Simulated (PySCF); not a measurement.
C2H4F (SMILES [CH2]CF), doublet, geometry from GFN2-xTB, with bond 4-1 at 2.4 times its length; CASSCF(7,8)/6-31G* in PySCF.

Input for PySCF:
```python
from pyscf import gto, scf, mcscf
import numpy

mol = gto.M(
    atom='''
C     1.228281    0.131464    0.148424
C    -0.211391    0.364364    0.287548
F    -0.948811   -0.522678   -0.455364
H     2.087308   -1.764018   -1.355693
H     1.913985    0.758402    0.679129
H    -0.507454    1.373581   -0.050202
H    -0.554782    0.255471    1.331805
''',
    basis='6-31g*',
    charge=0,
    spin=1,
    verbose=4,
)

mf = scf.ROHF(mol)
mf.kernel()
mc = mcscf.CASSCF(mf, 8, 7)
mc.fix_spin_(ss=0.75)
mc.kernel()
occ = numpy.linalg.eigvalsh(mc.fcisolver.make_rdm1(mc.ci, mc.ncas, mc.nelecas))[::-1]
ss = mc.fcisolver.spin_square(mc.ci, mc.ncas, mc.nelecas)[0]
print('natural occupations', occ.round(4), ' <S^2>', round(ss, 4))
```

It wrote (shortened):

```
PySCF version 2.14.0

[INPUT] verbose = 4
[INPUT] num. atoms = 7
[INPUT] num. electrons = 25
[INPUT] charge = 0
[INPUT] spin (= nelec alpha-beta = 2S) = 1
[INPUT] symmetry False subgroup None
[INPUT] Mole.unit = angstrom
[INPUT] Symbol           X                Y                Z      unit          X                Y                Z       unit  Magmom
[...]
nuclear repulsion = 69.9698678300194
number of shells = 26
number of NR pGTOs = 97
number of NR cGTOs = 50
basis = 6-31g*
ecp = {}

******** <class 'pyscf.scf.rohf.ROHF'> ********
method = ROHF
initial guess = minao
damping factor = 0
level_shift factor = 0
DIIS = <class 'pyscf.scf.diis.CDIIS'>
diis_start_cycle = 1
diis_space = 8
diis_damp = 0
SCF conv_tol = 1e-09
SCF conv_tol_grad = None
SCF max_cycles = 50
direct_scf = True
direct_scf_tol = 1e-13
num. doubly occ = 12  num. singly occ = 1
Set gradient conv threshold to 3.16228e-05
init E= -177.237416956432
[...]
cycle= 1 E= -177.051938957466  delta_E= 0.185  |g|= 0.643  |ddm|= 1.56

WARN: HOMO -0.0864638726495741 >= LUMO -0.0935827192724958

cycle= 2 E= -177.202028118751  delta_E= -0.15  |g|= 0.439  |ddm|= 0.698
[...]
cycle= 3 E= -177.250272139662  delta_E= -0.0482  |g|= 0.0863  |ddm|= 0.248
[...]
cycle= 4 E= -177.257767514262  delta_E= -0.0075  |g|= 0.03  |ddm|= 0.157
[...]
cycle= 5 E= -177.258238615957  delta_E= -0.000471  |g|= 0.00586  |ddm|= 0.0367
[...]
cycle= 6 E= -177.25826336246  delta_E= -2.47e-05  |g|= 0.00179  |ddm|= 0.00868
[...]
cycle= 7 E= -177.258265525441  delta_E= -2.16e-06  |g|= 0.000585  |ddm|= 0.00239
[...]
cycle= 8 E= -177.258265838959  delta_E= -3.14e-07  |g|= 0.000123  |ddm|= 0.00135
[...]
cycle= 9 E= -177.25826584881  delta_E= -9.85e-09  |g|= 2.95e-05  |ddm|= 0.000226
[...]
cycle= 10 E= -177.25826584957  delta_E= -7.61e-10  |g|= 8.62e-06  |ddm|= 8.59e-05
[...]
Extra cycle  E= -177.25826584962  delta_E= -4.93e-11  |g|= 3.6e-06  |ddm|= 2.04e-05
converged SCF energy = -177.25826584962

******** <class 'pyscf.mcscf.mc1step.CASSCF'> ********
CAS (4e+3e, 8o), ncore = 9, nvir = 33
max_cycle_macro = 50
max_cycle_micro = 4
conv_tol = 1e-07
conv_tol_grad = None
orbital rotation max_stepsize = 0.02
orbital rotation threshold for CI restart = 0.01
augmented hessian ah_max_cycle = 30
augmented hessian ah_conv_tol = 1e-12
augmented hessian ah_linear dependence = 1e-14
augmented hessian ah_level shift = 1e-08
augmented hessian ah_start_tol = 2.5
augmented hessian ah_start_cycle = 3
augmented hessian ah_grad_trust_region = 3
kf_trust_region = 3
kf_interval = 4
ci_response_space = 4
ci_grad_trust_region = 3
with_dep4 0
natorb = False
canonicalization = True
sorting_mo_energy = False
ao2mo_level = 2
internal_rotation = False
******** <class 'pyscf.fci.addons.SpinPenaltyFCISolver'> ********
max. cycles = 50
conv_tol = 1e-08
davidson only = True
linear dependence = 1e-12
level shift = 0.001
max iter space = 12
nroots = 1
pspace_size = 400
spin = None
CASCI E = -177.267733553433  S^2 = 0.7500000
Set conv_tol_grad to 0.000316228
macro iter   1 ( 21 JK    4 micro), CASSCF E = -177.280352327236  dE = -1.26187738e-02  S^2 = 0.7500000
               |grad[o]|=0.0258  |grad[c]|=0.0207  |ddm|=0.0253  |maxRot[o]|=0.225
macro iter   2 ( 21 JK    4 micro), CASSCF E = -177.285459189956  dE = -5.10686272e-03  S^2 = 0.7500000
               |grad[o]|=0.0179  |grad[c]|=0.013  |ddm|=0.00558  |maxRot[o]|=0.164
macro iter   3 ( 21 JK    4 micro), CASSCF E = -177.291450829228  dE = -5.99163927e-03  S^2 = 0.7500000
               |grad[o]|=0.0147  |grad[c]|=0.0228  |ddm|=0.016  |maxRot[o]|=0.177
macro iter   4 ( 21 JK    4 micro), CASSCF E = -177.296712023384  dE = -5.26119416e-03  S^2 = 0.7500000
               |grad[o]|=0.0177  |grad[c]|=0.0253  |ddm|=0.0129  |maxRot[o]|=0.115
macro iter   5 ( 21 JK    4 micro), CASSCF E = -177.299998108636  dE = -3.28608525e-03  S^2 = 0.7500000
               |grad[o]|= 0.02  |grad[c]|=0.0224  |ddm|=0.00883  |maxRot[o]|=0.0923
[...]
               |grad[o]|=0.0191  |grad[c]|=0.0263  |ddm|=0.00977  |maxRot[o]|=0.00375
macro iter  33 ( 21 JK    4 micro), CASSCF E = -177.305917934903  dE = -4.10732906e-06  S^2 = 0.7500000
               |grad[o]|=0.0191  |grad[c]|=0.0263  |ddm|=0.00978  |maxRot[o]|=0.00339
macro iter  34 ( 21 JK    4 micro), CASSCF E = -177.305921705032  dE = -3.77012907e-06  S^2 = 0.7500000
               |grad[o]|=0.0191  |grad[c]|=0.0263  |ddm|=0.00979  |maxRot[o]|=0.00307
macro iter  35 ( 21 JK    4 micro), CASSCF E = -177.305925160765  dE = -3.45573255e-06  S^2 = 0.7500000
               |grad[o]|=0.0191  |grad[c]|=0.0263  |ddm|=0.0098  |maxRot[o]|=0.00277
macro iter  36 ( 21 JK    4 micro), CASSCF E = -177.305928322316  dE = -3.16155092e-06  S^2 = 0.7500000
               |grad[o]|=0.0191  |grad[c]|=0.0262  |ddm|=0.00981  |maxRot[o]|=0.00251
macro iter  37 ( 21 JK    4 micro), CASSCF E = -177.305931208149  dE = -2.88583331e-06  S^2 = 0.7500000
               |grad[o]|=0.0191  |grad[c]|=0.0262  |ddm|=0.00981  |maxRot[o]|=0.00227
macro iter  38 ( 21 JK    4 micro), CASSCF E = -177.305933835610  dE = -2.62746076e-06  S^2 = 0.7500000
               |grad[o]|=0.0191  |grad[c]|=0.0262  |ddm|=0.00982  |maxRot[o]|=0.00205
macro iter  39 ( 21 JK    4 micro), CASSCF E = -177.305936221371  dE = -2.38576169e-06  S^2 = 0.7500000
               |grad[o]|=0.0191  |grad[c]|=0.0262  |ddm|=0.00983  |maxRot[o]|=0.00186
macro iter  40 ( 21 JK    4 micro), CASSCF E = -177.305938381689  dE = -2.16031714e-06  S^2 = 0.7500000
               |grad[o]|=0.0191  |grad[c]|=0.0262  |ddm|=0.00983  |maxRot[o]|=0.00168
macro iter  41 ( 21 JK    4 micro), CASSCF E = -177.305940332508  dE = -1.95081964e-06  S^2 = 0.7500000
               |grad[o]|=0.0191  |grad[c]|=0.0262  |ddm|=0.00984  |maxRot[o]|=0.00152
macro iter  42 ( 21 JK    4 micro), CASSCF E = -177.305942089438  dE = -1.75692998e-06  S^2 = 0.7500000
               |grad[o]|=0.0191  |grad[c]|=0.0262  |ddm|=0.00985  |maxRot[o]|=0.00138
macro iter  43 ( 21 JK    4 micro), CASSCF E = -177.305943667640  dE = -1.57820173e-06  S^2 = 0.7500000
               |grad[o]|=0.0191  |grad[c]|=0.0262  |ddm|=0.00985  |maxRot[o]|=0.00125
macro iter  44 ( 21 JK    4 micro), CASSCF E = -177.305945081685  dE = -1.41404550e-06  S^2 = 0.7500000
               |grad[o]|=0.0191  |grad[c]|=0.0262  |ddm|=0.00986  |maxRot[o]|=0.00114
macro iter  45 ( 21 JK    4 micro), CASSCF E = -177.305946345414  dE = -1.26372888e-06  S^2 = 0.7500000
               |grad[o]|=0.0191  |grad[c]|=0.0262  |ddm|=0.00986  |maxRot[o]|=0.00103
macro iter  46 ( 21 JK    4 micro), CASSCF E = -177.305947471824  dE = -1.12640961e-06  S^2 = 0.7500000
               |grad[o]|=0.0191  |grad[c]|=0.0262  |ddm|=0.00986  |maxRot[o]|=0.000934
macro iter  47 ( 21 JK    4 micro), CASSCF E = -177.305948473009  dE = -1.00118498e-06  S^2 = 0.7500000
               |grad[o]|=0.0191  |grad[c]|=0.0262  |ddm|=0.00987  |maxRot[o]|=0.000847
macro iter  48 ( 21 JK    4 micro), CASSCF E = -177.305949360139  dE = -8.87130000e-07  S^2 = 0.7500000
               |grad[o]|=0.0191  |grad[c]|=0.0262  |ddm|=0.00987  |maxRot[o]|=0.000768
macro iter  49 ( 21 JK    4 micro), CASSCF E = -177.305950143483  dE = -7.83344035e-07  S^2 = 0.7500000
               |grad[o]|=0.0191  |grad[c]|=0.0262  |ddm|=0.00988  |maxRot[o]|=0.000697
macro iter  50 ( 21 JK    4 micro), CASSCF E = -177.305950832455  dE = -6.88972108e-07  S^2 = 0.7500000
               |grad[o]|=0.0191  |grad[c]|=0.0262  |ddm|=0.00988  |maxRot[o]|=0.000632
1-step CASSCF not converged,  50 macro (1050 JK 200 micro) steps
CASSCF canonicalization
Density matrix diagonal elements [1.98921883 1.98663905 1.91516921 0.99838184 0.07795313 0.0110394
 0.00935516 0.01224338]
CASSCF energy = -177.305950832455
CASCI E = -177.305950832455  E(CI) = -9.95944361968162  S^2 = 0.7500000
natural occupations [1.9906 1.9867 1.9141 0.9983 0.079  0.0111 0.0111 0.0091]  <S^2> 0.75
```

The run did not converge; its last values are not results.
